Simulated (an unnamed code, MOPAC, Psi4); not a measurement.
Process, species as SMILES: O=CCC + H+ -> CCC=[OH+] (at O, the best of the heteroatom sites tried; carbon was not tried)

Wanted: proton affinity (enthalpy at 298 K), in kcal/mol. Positive where the reaction releases energy. Conventions: valence correlation only; non-relativistic; PM7 with its own dispersion and hydrogen-bond terms; six Cartesian d functions in 6-31G* and its kin unless marked 5d; spin-orbit terms left out; dispersion terms only where a functional's name holds one. CBS marks a two-point X^-3 extrapolation of the correlation energy; Hartree-Fock from the larger set. The bracket is a focal-point correction in the basis named. Ab initio and DFT rows: single points at B3LYP-D3(BJ) geometries (unnamed code), with unscaled harmonic terms from B3LYP/6-31G* (unnamed code) at its own minima. Semi-empirical rows: MOPAC heats of formation at their own minima for 298 K, the proton's as measured.

| species | coefficient | E at wB97X-D/6-31G* (Psi4), Eh | E at PBE0/def2-TZVPD (unnamed code), Eh | H(298 K) - E, kcal/mol | heat of formation at PM7 (MOPAC), kcal/mol |
|---|---|---|---|---|---|
| CCC=O | +1 | -193.08181 | -192.99286 | 56.97 | -44.83 |
| H+ | +1 | 0.00000 | 0.00000 | 1.48 | 365.69 |
| CCC=[OH+] | -1 | -193.39611 | -193.30720 | 65.00 | 132.74 |

Coupled cluster (unnamed code) is a level with limits of its own, used here on species with T1 under 0.025 (0.045 for open shells) and stable references: RI-MP2/CBS(cc-pVTZ,cc-pVQZ)+[CCSD(T)-MP2]/cc-pVTZ. Value to compare with, RI-MP2/CBS(cc-pVTZ,cc-pVQZ)+[CCSD(T)-MP2]/cc-pVTZ (unnamed code): 188.3 kcal/mol. 1 Eh = 627.5095 kcal/mol.

Q: Work the quantity out at each level, and compare with RI-MP2/CBS(cc-pVTZ,cc-pVQZ)+[CCSD(T)-MP2]/cc-pVTZ (unnamed code).

A: 
- wB97X-D/6-31G*: the sum of coefficient times E is 0.31430 Eh, or 197.23 kcal/mol; the thermal terms add -6.55. Result: 190.7 kcal/mol. Its difference against RI-MP2/CBS(cc-pVTZ,cc-pVQZ)+[CCSD(T)-MP2]/cc-pVTZ (unnamed code) is 2.4 kcal/mol.
- PBE0/def2-TZVPD: the sum of coefficient times E is 0.31434 Eh, or 197.25 kcal/mol; the thermal terms add -6.55. Result: 190.7 kcal/mol. Its difference against RI-MP2/CBS(cc-pVTZ,cc-pVQZ)+[CCSD(T)-MP2]/cc-pVTZ (unnamed code) is 2.4 kcal/mol.
- PM7: the sum of coefficient times heat of formation is 188.12 kcal/mol; it needs no thermal term. Its difference against RI-MP2/CBS(cc-pVTZ,cc-pVQZ)+[CCSD(T)-MP2]/cc-pVTZ (unnamed code) is -0.2 kcal/mol.
